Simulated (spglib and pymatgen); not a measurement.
Simulated powder pattern, Fe Kα, λ = 1.93735 Å (kinematic, ideal powder, no thermal factors, no anomalous dispersion; the 14 strongest lines at most, above 1 %, up to 2θ = 90°):

| 2θ (°) | I/Imax (%) |
|---|---|
| 39.96 | 100 |
| 43.93 | 45 |
| 46.47 | 29 |
| 47.41 | 86 |
| 50.14 | 22 |
| 53.21 | 40 |
| 55.63 | 23 |
| 55.73 | 11 |
| 60.88 | 16 |
| 65.96 | 14 |
| 72.57 | 19 |
| 75.33 | 20 |
| 77.89 | 21 |
| 86.21 | 30 |

Question: To which candidate does the pattern belong?
A. Tm(MnSn)6, P6/mmm (No. 191), a = b = 5.6704 Å, c = 9.1439 Å, α = β = 90.00°, γ = 120.00°
B. TmSnGe, Cmcm (No. 63), a = 4.1911 Å, b = 16.2257 Å, c = 4.0297 Å, α = β = γ = 90.00°
C. Tm(MnSi)2, I4/mmm (No. 139), a = b = 3.8445 Å, c = 10.4034 Å, α = β = γ = 90.00°
D. Tm(MnGe)2, I4/mmm (No. 139), a = b = 4.0405 Å, c = 10.9200 Å, α = β = γ = 90.00°

Answer: A, Tm(MnSn)6, P6/mmm (No. 191), a = b = 5.6704 Å, c = 9.1439 Å, α = β = 90.00°, γ = 120.00°

Other candidates: TmSnGe, DFT-relaxed, Materials Project mp-1025129; Tm(MnSi)2, DFT-relaxed, Materials Project mp-1207007; Tm(MnGe)2, DFT-relaxed, Materials Project mp-3985.

Structure: Materials Project mp-4298, relaxed with DFT. Worked out with spglib and pymatgen to 0.01 Å.
